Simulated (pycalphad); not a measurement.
Computed with pycalphad from the COST 507 light-alloy database (1999), at 1 atm. These are 1990s assessments: newer ones move some temperatures and phases. Phase fractions are per mole of atoms.

Q: Give the equilibrium state of Al-0.5Zn-0.46Sn (at.%) at 900 K.

A: FCC_A1, fraction 0.938, with 0.45 Zn, 0.13 Sn at.%; LIQUID, fraction 0.062, with 1.3 Zn, 5.5 Sn at.%.

Q: Give the equilibrium state of Al-0.5Zn-0.46Sn (at.%) at 400 K.

A: 
```
T = 400.00 K, P = 101325 Pa, N = 1 mol of atoms
G = -11819 J/mol, H = 2626 J/mol, S = 36.11 J/(mol K)  (SER reference)
chemical potentials (J/mol): Al -11726, Zn -21962, Sn -20914
phase             fraction      x(Al)      x(Zn)      x(Sn)
FCC_A1              0.9954     0.9950     0.0050   1.81e-06
BCT_A5              0.0046     0.0022   0.000855     0.9969
```

FCC_A1 is fcc; BCT_A5 is bct (Sn).
